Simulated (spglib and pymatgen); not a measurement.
Ce3Ga2: tetragonal, a = 8.3940 Å, b = 8.3940 Å, c = 7.1907 Å, α = 90.00°, β = 90.00°, γ = 90.00°.

Problem. Compute d for (2 3 -2) and (113) and their interplanar angle.

Solution. d(2 3 -2) = 1.954 Å, d(113) = 2.223 Å, angle between normals 101.3°; both lie in the zone [11 -8 -1].

Problem. Compute d for (211) and (031) and their interplanar angle.

Solution. d(211) = 3.328 Å, d(031) = 2.608 Å, angle between normals 57.5°; both lie in the zone [-1 -1 3].

Problem. Give the spacings of the planes (322) and (-2 3 3) and the angle between them.

Solution. d(322) = 1.954 Å, d(-2 3 3) = 1.670 Å, angle between normals 67.7°; both lie in the zone [0 -1 1].

Coordinates from mp-1106087 of the Materials Project (computed, not measured). Worked out with spglib and pymatgen to 0.01 Å.
